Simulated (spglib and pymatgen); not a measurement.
Space group P-62m (No. 189); a = b = 6.9332 Å, c = 4.2092 Å, α = β = 90.00°, γ = 120.00°

| atom | site | symmetry | x | y | z |
|---|---|---|---|---|---|
| Yb | 3g | m2m | 0.4212 | 0.4212 | 0.5000 |
| As | 2c | -6.. | 0.3333 | 0.6667 | 0.0000 |
| As | 1b | -62m | 0.0000 | 0.0000 | 0.5000 |
| Pd | 3f | m2m | 0.0000 | 0.2414 | 0.0000 |

Describe the stacking of atomic layers parallel to (101) and the surface mesh of an ideal cut.

Surface mesh 6.933 Å × 8.111 Å, angle 115.3°, area 50.84 Å². The stacking repeats (up to a lateral shift) every 3.447 Å. Layers (atoms within 0.1 Å grouped), per mesh:

```
layer  height (Å)  atoms  gap to next (Å)
-----  ----------  -----  ---------------
1            0.00  As Yb             0.57
2            0.57     As             0.32
3            0.89     Pd             0.56
4            1.45     Yb             0.27
5            1.72     Pd             0.27
6            1.99     Yb             0.56
7            2.56     Pd             0.32
8            2.87     As             0.57
```

Structure: Materials Project mp-8953, relaxed with DFT. Worked out with spglib and pymatgen to 0.01 Å.
